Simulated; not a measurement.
Relaxation of Sb(Me)3 (multiplicity 5). Method: PBE0/def2-TZVP with def2 ECPs, unrestricted.

Input for the program:
```yaml
crystal:
  periodic: [false, false, false]
  atoms:
    - { symbol: Sb, position_ang: [0.0334, 0.0572, 1.1906] }
    - { symbol: C, position_ang: [0.1722, -1.8274, 0.0952] }
    - { symbol: H, position_ang: [0.8378, -2.5135, 0.6243] }
    - { symbol: H, position_ang: [0.6241, -1.5939, -0.9204] }
    - { symbol: H, position_ang: [-0.8167, -2.2864, -0.0377] }
    - { symbol: C, position_ang: [1.4806, 1.0636, 0.0486] }
    - { symbol: H, position_ang: [2.4436, 0.7165, 0.2536] }
    - { symbol: H, position_ang: [1.4747, 2.1691, 0.2864] }
    - { symbol: H, position_ang: [1.2435, 0.9301, -1.0284] }
    - { symbol: C, position_ang: [-1.6349, 0.7595, 0.0413] }
    - { symbol: H, position_ang: [-2.5748, 0.1931, 0.28] }
    - { symbol: H, position_ang: [-1.4461, 0.5747, -1.0078] }
    - { symbol: H, position_ang: [-1.8374, 1.7573, 0.1744] }
basis:
  gaussian: { orbitals: def2-TZVP }
hamiltonian:
  xc: pbe0
magnetization:
  spin_polarized: true
  initial_magnetization: 4
relax:
  f_tol: 0.004
  max_steps: 150
  escape_saddle: false
```

Output:

```
[...]
the calculation of the forces begins
reference -9787.99288657 eV, -359.7021040418 hartree; 27, 23 occupied and 170, 174 virtual orbitals, 1377 factors
relax step  32: F+E_penalty+E_count = -9787.99284615 eV  Δ(F+E_penalty+E_count) = -3.137e-4 eV  max|allowed force component| = 1.063e-1 eV/Å  Δτ_max = 0.0549 Å  (34 SCF iters, accepted)
these checks for a lower state are left out or cut short: starts, cluster_reference, orbital_swaps, neighbouring_geometries, increment
integrals: 0.11 GiB planned
1377 factors; their error is unknown
mean field: 1.23 GiB planned
mean field -9787.99285236 eV, -359.7021027844 hartree, gradient 1.6e-5 eV, S^2 6.015400; 0 other end points of the search recorded, 0 dependent functions left out
the calculation of the forces begins
reference -9787.99289275 eV, -359.7021042686 hartree; 27, 23 occupied and 170, 174 virtual orbitals, 1377 factors
relax step  33: F+E_penalty+E_count = -9787.99285236 eV  Δ(F+E_penalty+E_count) = -6.209e-6 eV  max|allowed force component| = 6.985e-2 eV/Å  Δτ_max = 0.0097 Å  (35 SCF iters, accepted)
these checks for a lower state are left out or cut short: starts, cluster_reference, orbital_swaps, neighbouring_geometries, increment
integrals: 0.11 GiB planned
1377 factors; their error is unknown
mean field: 1.23 GiB planned
mean field -9787.99363731 eV, -359.7021316309 hartree, gradient 1.8e-5 eV, S^2 6.015374; 0 other end points of the search recorded, 0 dependent functions left out
the calculation of the forces begins
reference -9787.99367772 eV, -359.7021331159 hartree; 27, 23 occupied and 170, 174 virtual orbitals, 1377 factors
relax step  34: F+E_penalty+E_count = -9787.99363731 eV  Δ(F+E_penalty+E_count) = -7.850e-4 eV  max|allowed force component| = 2.732e-3 eV/Å  Δτ_max = 0.0325 Å  (35 SCF iters, accepted)
these checks for a lower state are left out or cut short: starts, cluster_reference, orbital_swaps, neighbouring_geometries, increment
integrals: 0.11 GiB planned
1377 factors; their error is unknown
mean field: 1.23 GiB planned
mean field -9787.99405018 eV, -359.7021468035 hartree, gradient 2.2e-5 eV, S^2 6.015379; 0 other end points of the search recorded, 0 dependent functions left out
the calculation of the forces begins
reference -9787.99409060 eV, -359.7021482889 hartree; 27, 23 occupied and 170, 174 virtual orbitals, 1377 factors
relax step  35: F+E_penalty+E_count = -9787.99405018 eV  Δ(F+E_penalty+E_count) = -4.129e-4 eV  max|allowed force component| = 2.986e-2 eV/Å  Δτ_max = 0.0520 Å  (34 SCF iters, accepted)
these checks for a lower state are left out or cut short: starts, cluster_reference, orbital_swaps, neighbouring_geometries, increment
integrals: 0.11 GiB planned
1377 factors; their error is unknown
mean field: 1.23 GiB planned
mean field evaluation 288: about -9787.8322 eV, gradient 7.1e-2 eV
mean field -9787.99377918 eV, -359.7021368445 hartree, gradient 9.0e-6 eV, S^2 6.015422; 0 other end points of the search recorded, 0 dependent functions left out
the calculation of the forces begins
reference -9787.99381971 eV, -359.7021383339 hartree; 27, 23 occupied and 170, 174 virtual orbitals, 1377 factors
relax step  36: F+E_penalty+E_count = -9787.99377918 eV  Δ(F+E_penalty+E_count) = +2.710e-4 eV  max|allowed force component| = 1.193e-1 eV/Å  Δτ_max = 0.1039 Å  (34 SCF iters, rejected (line search))
these checks for a lower state are left out or cut short: starts, cluster_reference, orbital_swaps, neighbouring_geometries, increment
integrals: 0.11 GiB planned
1377 factors; their error is unknown
mean field: 1.23 GiB planned
mean field -9787.98830858 eV, -359.7019358037 hartree, gradient 2.1e-5 eV, S^2 6.015342; 0 other end points of the search recorded, 0 dependent functions left out
the calculation of the forces begins
reference -9787.98834885 eV, -359.7019372836 hartree; 27, 23 occupied and 170, 174 virtual orbitals, 1377 factors
relax step  37: F+E_penalty+E_count = -9787.98830858 eV  Δ(F+E_penalty+E_count) = +5.742e-3 eV  max|allowed force component| = 2.114e-1 eV/Å  Δτ_max = 0.0457 Å  (34 SCF iters, rejected (line search))
these checks for a lower state are left out or cut short: starts, cluster_reference, orbital_swaps, neighbouring_geometries, increment
integrals: 0.11 GiB planned
1377 factors; their error is unknown
mean field: 1.23 GiB planned
mean field -9787.99430774 eV, -359.7021562688 hartree, gradient 1.7e-5 eV, S^2 6.015377; 0 other end points of the search recorded, 0 dependent functions left out
the calculation of the forces begins
reference -9787.99434816 eV, -359.7021577542 hartree; 27, 23 occupied and 170, 174 virtual orbitals, 1377 factors
relax step  38: F+E_penalty+E_count = -9787.99430774 eV  Δ(F+E_penalty+E_count) = -2.576e-4 eV  max|allowed force component| = 8.862e-3 eV/Å  Δτ_max = 0.0229 Å  (36 SCF iters, accepted)
these checks for a lower state are left out or cut short: starts, cluster_reference, orbital_swaps, neighbouring_geometries, increment
integrals: 0.11 GiB planned
1377 factors; their error is unknown
mean field: 1.23 GiB planned
mean field -9787.99461308 eV, -359.7021674897 hartree, gradient 9.2e-6 eV, S^2 6.015412; 0 other end points of the search recorded, 0 dependent functions left out
the calculation of the forces begins
reference -9787.99465362 eV, -359.7021689794 hartree; 27, 23 occupied and 170, 174 virtual orbitals, 1377 factors
relax step  39: F+E_penalty+E_count = -9787.99461308 eV  Δ(F+E_penalty+E_count) = -3.053e-4 eV  max|allowed force component| = 1.030e-1 eV/Å  Δτ_max = 0.0979 Å  (33 SCF iters, accepted)
these checks for a lower state are left out or cut short: starts, cluster_reference, orbital_swaps, neighbouring_geometries, increment
integrals: 0.11 GiB planned
1377 factors; their error is unknown
mean field: 1.23 GiB planned
mean field evaluation 320: about -9787.9948 eV, gradient 1.6e-5 eV
mean field -9787.99481278 eV, -359.7021748283 hartree, gradient 1.6e-5 eV, S^2 6.015394; 0 other end points of the search recorded, 0 dependent functions left out
the calculation of the forces begins
reference -9787.99485330 eV, -359.7021763174 hartree; 27, 23 occupied and 170, 174 virtual orbitals, 1377 factors
relax step  40: F+E_penalty+E_count = -9787.99481278 eV  Δ(F+E_penalty+E_count) = -1.997e-4 eV  max|allowed force component| = 6.812e-2 eV/Å  Δτ_max = 0.0142 Å  (36 SCF iters, accepted)
these checks for a lower state are left out or cut short: starts, cluster_reference, orbital_swaps, neighbouring_geometries, increment
integrals: 0.11 GiB planned
1377 factors; their error is unknown
mean field: 1.23 GiB planned
mean field -9787.99518553 eV, -359.7021885267 hartree, gradient 1.7e-5 eV, S^2 6.015376; 0 other end points of the search recorded, 0 dependent functions left out
the calculation of the forces begins
reference -9787.99522608 eV, -359.7021900169 hartree; 27, 23 occupied and 170, 174 virtual orbitals, 1377 factors
relax step  41: F+E_penalty+E_count = -9787.99518553 eV  Δ(F+E_penalty+E_count) = -3.728e-4 eV  max|allowed force component| = 2.086e-3 eV/Å  Δτ_max = 0.0202 Å  (35 SCF iters, accepted)
integrals: 0.11 GiB planned
1377 factors; their error is unknown
mean field: 1.23 GiB planned
mean field evaluation 352: about -9787.9952 eV, gradient 1.1e-4 eV
mean field -9787.99518553 eV, -359.7021885267 hartree, gradient 1.6e-5 eV, S^2 6.015376; 1 other end points of the search recorded, 0 dependent functions left out
the calculation of the forces begins
reference -9787.99522608 eV, -359.7021900169 hartree; 27, 23 occupied and 170, 174 virtual orbitals, 1377 factors
Total energy: -9787.99522608 eV, -359.7021900169 hartree
Atom 0 at     1.450212     0.856251     2.561943 Å, force     0.000468    -0.000852    -0.001647 eV/Å
Atom 1 at     0.121554    -2.522653    -0.388250 Å, force     0.000898     0.000418     0.000137 eV/Å
Atom 2 at     0.566875    -2.102439     0.502310 Å, force    -0.002086     0.000350    -0.000307 eV/Å
Atom 3 at     0.725037    -2.685657    -1.269200 Å, force     0.000032    -0.001340     0.000492 eV/Å
Atom 4 at    -0.924707    -2.791431    -0.392996 Å, force    -0.000279    -0.000053    -0.000979 eV/Å
Atom 5 at     1.690350     1.351881     0.470546 Å, force    -0.000976     0.000294    -0.000395 eV/Å
Atom 6 at     2.412843     0.675997     0.011300 Å, force    -0.000531     0.000928    -0.000390 eV/Å
Atom 7 at     2.046625     2.378236     0.373747 Å, force     0.001692     0.000143     0.000791 eV/Å
Atom 8 at     0.729732     1.253948    -0.038121 Å, force    -0.000240     0.001323     0.001103 eV/Å
Atom 9 at    -2.200351     0.899038    -0.457734 Å, force     0.000172    -0.000096     0.000014 eV/Å
Atom 10 at    -2.015345     0.355110     0.457279 Å, force     0.000197    -0.000094     0.001178 eV/Å
Atom 11 at    -1.929545     0.462012    -1.407795 Å, force     0.001833    -0.001459     0.001162 eV/Å
Atom 12 at    -2.673280     1.869605    -0.422929 Å, force    -0.001178     0.000438    -0.001157 eV/Å
Dipole moment:     0.000082     0.040180    -0.174098 e Å
```

Vibrations at the relaxed geometry, end of the output:

```
Atom 5 at     1.690350     1.351881     0.470546 Å, force    -0.001002     0.000427    -0.000271 eV/Å
Atom 6 at     2.412843     0.675997     0.011300 Å, force    -0.000508     0.000875    -0.000431 eV/Å
Atom 7 at     2.046625     2.378236     0.373748 Å, force     0.001715     0.000143     0.000807 eV/Å
Atom 8 at     0.729732     1.253948    -0.038121 Å, force    -0.000434     0.000929     0.000922 eV/Å
Atom 9 at    -2.200351     0.899038    -0.457734 Å, force     0.000104     0.000045     0.000022 eV/Å
Atom 10 at    -2.015345     0.355110     0.457279 Å, force     0.000166     0.000034     0.001247 eV/Å
Atom 11 at    -1.929545     0.462012    -1.407795 Å, force     0.001846    -0.001456     0.001119 eV/Å
Atom 12 at    -2.673280     1.869605    -0.422929 Å, force    -0.001149     0.000425    -0.001154 eV/Å
Dipole moment:     0.000077     0.040166    -0.174100 e Å
Vibrations: -43.80 -8.53 17.14 21.59 27.02 33.77 39.10 48.40 49.76 71.10 90.69 103.65 516.79 529.47 537.66 718.36 724.61 1220.36 1396.40 1397.19 1399.20 1401.15 1440.62 1442.00 3052.46 3123.29 3125.38 3149.57 3153.85 3304.15 3307.82 3309.75 3310.17 cm⁻¹, zero-point energy 2.607541 eV
```

Outcome: it ends as a complex of CH3Sb + CH3 + CH3 (closest contact H9···H11 2.9 Å); first-order saddle, 44i cm⁻¹ (smaller imaginary values count as noise). Spin–orbit coupling is left out, which matters for heavy atoms. Which piece holds the spin is not read from the run. Following the imaginary mode down leads 0.94 kJ/mol lower, to a very flat minimum (lowest mode 4 cm⁻¹; its symmetry is not resolved) (complex of CH3Sb + CH3 + CH3 (closest contact H···H 2.9 Å); C1). At that end: Distances between the pieces and their soft modes are only loosely converged. At this level the state lies 476.6 kJ/mol above the end found at multiplicity 1. <S²> = 6.02. Bonds are judged by distance (1.2 times the sum of covalent radii, 1.32 for bridging hydrogen, 1.5 where pieces are held stiffly; atoms across a flat four-ring of two O, N, S or halogen bridges, and doubly bridged s-block atoms, are not joined). Atom labels in these lines count from 1, the log counts from 0.
